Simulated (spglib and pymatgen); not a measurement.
## Ho$_{4}$Ga$_{12}$Ni in Im-3m

```cif
data_Ga24Ho8Ni2
_chemical_formula_sum 'Ho8 Ga24 Ni2'
_space_group_name_H-M_alt 'Im-3m'
_space_group_IT_number 229
_space_group_name_Hall '-I 4 2 3'
_cell_length_a 8.47222
_cell_length_b 8.47222
_cell_length_c 8.47222
_cell_angle_alpha 90.000
_cell_angle_beta 90.000
_cell_angle_gamma 90.000
loop_
_atom_site_label
_atom_site_type_symbol
_atom_site_symmetry_multiplicity
_atom_site_Wyckoff_symbol
_atom_site_fract_x
_atom_site_fract_y
_atom_site_fract_z
_atom_site_occupancy
Ho1 Ho 8 c 0.25000 0.25000 0.25000 1
Ga1 Ga 12 d 0.00000 0.25000 0.50000 1
Ga2 Ga 12 e 0.00000 0.00000 0.28767 1
Ni1 Ni 2 a 0.00000 0.00000 0.00000 1
```

Problem. Do the factor-group analysis of the Γ-point phonons.

Solution. Point group m-3m, 17 atoms in the primitive cell, 51 modes. Γ = A1g + A2g + 2Eg + 2T1g + 2T2g + A2u + Eu + 7T1u + 3T2u. Acoustic: T1u. IR active: 6T1u. Raman active: A1g + 2Eg + 2T2g. Silent: A2g + 2T1g + A2u + Eu + 3T2u. (Labels as in phonopy's character tables, standard setting.)

Coordinates from mp-1106064 of the Materials Project (computed, not measured). By spglib and pymatgen, symprec 0.01 Å.
